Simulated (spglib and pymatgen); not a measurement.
## Hf₂Sb₂Pb₄O₁₃ in Imm2

Space group Imm2 (No. 44); a = 7.595 Å, b = 7.624 Å, c = 10.755 Å, α = β = γ = 90.00°

```csv
atom,site,symmetry,x,y,z
Hf,4d,m..,0.0000,0.2508,0.0004
Sb,4c,.m.,0.2494,0.5000,0.2498
Pb,4d,m..,0.5000,0.2492,0.0001
Pb,4c,.m.,0.2495,0.0000,0.2494
O,2a,mm2,0.0000,0.0000,0.0774
O,2a,mm2,0.0000,0.0000,0.6799
O,8e,1,0.2974,0.3092,0.3731
O,2b,mm2,0.5000,0.0000,0.4258
O,2b,mm2,0.0000,0.5000,0.3181
O,8e,1,0.2001,0.3116,0.1262
O,2a,mm2,0.0000,0.0000,0.3773
```

Question: Describe the stacking of atomic layers parallel to (010) and the surface mesh of an ideal cut.

Answer: Surface mesh 7.595 Å × 10.755 Å, angle 90.0°, area 81.68 Å². The stacking repeats (up to a lateral shift) every 3.812 Å. Layers (atoms within 0.1 Å grouped), per mesh:

```tsv
layer	height (Å)	atoms	formal charge	gap to next (Å)
1	0.01	O4	-8	0.46
2	0.47	Hf2 Pb2	+12	0.46
3	0.93	O4	-8	1.45
4	2.38	O5 Pb2 Sb2	+4	1.45
```

With formal charges Hf +4, Sb +5, Pb +2, O -2: every repeat unit of whole layers carries a dipole, Tasker type III (polar); the ideal cut needs charge compensation.

The structure is the DFT-relaxed one (GGA, GGA+U or r2SCAN) of Materials Project entry mp-1224490. By spglib and pymatgen, symprec 0.01 Å.
